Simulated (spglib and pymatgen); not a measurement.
Er$_{2}$TlCu$_{3}$S$_{5}$: one structure

This cell was written in a non-standard basis with a shifted origin.

```cif
data_Cu6Er4S10Tl2
_chemical_formula_sum 'Cu6 Er4 S10 Tl2'
_space_group_name_H-M_alt 'P 1'
_space_group_IT_number 1
_cell_length_a 16.77318
_cell_length_b 17.82155
_cell_length_c 3.90939
_cell_angle_alpha 96.297
_cell_angle_beta 103.478
_cell_angle_gamma 23.707
loop_
_space_group_symop_operation_xyz
  'x, y, z'
loop_
_atom_site_label
_atom_site_type_symbol
_atom_site_fract_x
_atom_site_fract_y
_atom_site_fract_z
_atom_site_occupancy
Cu1 Cu 0.97015 0.84580 0.25470 1
Cu2 Cu 0.55199 0.84580 0.83654 1
Cu3 Cu 0.80163 0.51432 0.92044 1
Cu4 Cu 0.22115 0.38572 0.27566 1
Cu5 Cu 0.38347 0.51432 0.50228 1
Cu6 Cu 0.13247 0.97440 0.48132 1
Er1 Er 0.46643 0.29672 0.97644 1
Er2 Er 0.15387 0.29672 0.66388 1
Er3 Er 0.19975 0.06340 0.09310 1
Er4 Er 0.88719 0.06340 0.78054 1
S1 S 0.94334 0.34334 0.47666 1
S2 S 0.58372 0.34334 0.11704 1
S3 S 0.16909 0.80304 0.43226 1
S4 S 0.18453 0.55708 0.32472 1
S5 S 0.40903 0.19784 0.86960 1
S6 S 0.76990 0.01678 0.63994 1
S7 S 0.91505 0.55708 0.05524 1
S8 S 0.43857 0.80304 0.70174 1
S9 S 0.41028 0.01678 0.28032 1
S10 S 0.94459 0.16228 0.88738 1
Tl1 Tl 0.56869 0.53818 0.19943 1
Tl2 Tl 0.78493 0.82194 0.55755 1
```

Task: Reduce this cell to its standard setting and name the space group.

Result: Orthorhombic, point group mmm, Pearson symbol oS44; the primitive cell holds 22 atoms. Sites, in one of the equivalent choices of origin:

Space group Cmcm (No. 63); a = 3.9094 Å, b = 13.8174 Å, c = 16.3112 Å, α = 90.00°, β = 90.00°, γ = 90.00°

| atom | site | symmetry | x | y | z |
|---|---|---|---|---|---|
| Er | 8f | m.. | 0.0000 | 0.1917 | 0.5937 |
| Tl | 4c | m2m | 0.0000 | 0.0709 | 0.2500 |
| Cu | 4c | m2m | 0.0000 | 0.3528 | 0.2500 |
| Cu | 8f | m.. | 0.0000 | 0.5829 | 0.0409 |
| S | 4c | m2m | 0.0000 | 0.2411 | 0.7500 |
| S | 8f | m.. | 0.0000 | 0.4385 | 0.1153 |
| S | 8f | m.. | 0.0000 | 0.1684 | 0.0702 |

Structure: Materials Project mp-1192137, relaxed with DFT. Analysis: spglib and pymatgen, 0.01 Å.
